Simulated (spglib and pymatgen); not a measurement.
K₃SnTe₃ structure problem

Space group P2₁/c (No. 14); a = 9.661 Å, b = 13.762 Å, c = 9.658 Å, α = γ = 90.00°, β = 116.68°

| atom | site | symmetry | x | y | z |
|---|---|---|---|---|---|
| K | 4e | 1 | 0.0548 | 0.2812 | 0.2048 |
| K | 4e | 1 | 0.7236 | 0.0655 | 0.2038 |
| K | 4e | 1 | 0.5007 | 0.1565 | 0.4886 |
| Sn | 4e | 1 | 0.1530 | 0.9916 | 0.1236 |
| Te | 4e | 1 | 0.1441 | 0.0250 | 0.4006 |
| Te | 4e | 1 | 0.2594 | 0.8067 | 0.1196 |
| Te | 4e | 1 | 0.3293 | 0.1329 | 0.0751 |

Primitive lattice vectors (Å):
```
 9.6605   0.0000   0.0000
 0.0000  13.7624   0.0000
-4.3369   0.0000   8.6300
```

Give the reciprocal lattice vectors (with 2π) and the volume of the Brillouin zone.

rows in 1/Å:
```
0.6504  0.0000  0.3269
0.0000  0.4565  0.0000
0.0000  0.0000  0.7281
```

Zone volume 0.2162 Å⁻³.

Reduce the Γ-centred 4×4×4 Monkhorst–Pack mesh by symmetry and time reversal: how many points are left?

30 of 64.

Structure: Materials Project mp-540619, relaxed with DFT. By spglib and pymatgen, symprec 0.01 Å.
